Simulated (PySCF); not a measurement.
Gas-phase reaction: In(CH3)3.NH3 + C3H4 (propyne) → In(CH3)2NH2 + C4H8 (isobutene)

Energies from PySCF, thermal terms from the rigid-rotor harmonic-oscillator model, ideal gas at 1 bar. † marks an energy on the PBE0/def2-TZVP geometry and frequencies. MP2 freezes the core. All species are closed-shell singlets. In: scalar-relativistic def2 core potential, no spin-orbit coupling. Adducts (In(CH3)3.NH3) have no counterpoise correction, and HF, PBE, BLYP, B3LYP and PBE0 lack dispersion. Methyl groups turn as free rotors in In(CH3)2NH2. In(CH3)3.NH3, In(CH3)2NH2: computed as isolated molecules; such fragments, hydroxides, amides, oligomers or adducts are transient or little studied in the gas. MP2 isn't extrapolated to the basis-set limit; its ΔH°(298 K) is -107.6 kJ in def2-SVP and -108.7 kJ in def2-TZVPP. The harmonic model lacks anharmonicity and excited electronic states, which grow with temperature; levels with a mode under 35 cm⁻¹ are left out. Internal rotation in C4H8 (isobutene) is treated as a harmonic vibration of one conformer, which makes the entropy rough. Soft modes under 120 cm⁻¹ make the harmonic entropy rough for In(CH3)3.NH3, In(CH3)2NH2.

ΔH° and ΔS° at 298 K: HF/def2-TZVP† -118 kJ, -37 J/K; M06-2X/def2-TZVP† -116 kJ, -37 J/K; MP2/def2-TZVPP† -109 kJ, -37 J/K; PBE/def2-TZVP† -132 kJ, -37 J/K; PBE0/def2-SVP† -136 kJ, -37 J/K.

**Question.** With the heat capacities included, give log10 K (1 bar) at 800, 1200, 1600, 1800, 2500 K from HF/def2-TZVP†, M06-2X/def2-TZVP†, MP2/def2-TZVPP†, PBE/def2-TZVP†, PBE0/def2-SVP†.

**Answer.** 
| T (K) | HF/def2-TZVP† | M06-2X/def2-TZVP† | MP2/def2-TZVPP† | PBE/def2-TZVP† | PBE0/def2-SVP† |
|---|---|---|---|---|---|
| 800 | 5.4 | 5.2 | 4.7 | 6.3 | 6.5 |
| 1200 | 2.5 | 2.4 | 2.1 | 3.1 | 3.3 |
| 1600 | 1.1 | 1.0 | 0.8 | 1.5 | 1.7 |
| 1800 | 0.6 | 0.5 | 0.3 | 1.0 | 1.1 |
| 2500 | -0.6 | -0.6 | -0.8 | -0.3 | -0.2 |
